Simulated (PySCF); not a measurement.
F₃Si, SMILES F[Si](F)F (connectivity only; charge and spin as stated), charge +1, multiplicity 1. Atoms are numbered in the order given.

```xyz
4

F      1.5248     0.0000     0.0000
Si     0.0000     0.0000     0.0000
F     -0.7624     1.3206     0.0000
F     -0.7624    -1.3206     0.0000
```
Charge +1, spin multiplicity 1.

Geometry optimised at TPSSh-D3(BJ)/def2-TZVP. The spin state was assumed, not searched. The isomer is the one that the SMILES or the coordinates give; other isomers of the formula were not compared.

Level of theory: HF/pcSseg-2 run with PySCF.

GIAO shieldings, no solvent; atoms alike by connectivity are averaged. δ = σ(ref) − σ: ¹⁹F against CFCl3 (σ = 237.3 ppm); ²⁹Si against TMS (σ = 383.2 ppm), references at their B3LYP-D3(BJ)/def2-TZVP geometries, non-relativistic.

Estimate the chemical shifts. (Estimate from the structure and the level; the computed values follow.)


```tsv
nucleus	atoms	count	δ (ppm)
¹⁹F	F1, F3, F4	3	-117.1
²⁹Si	Si2	1	-90.6
```
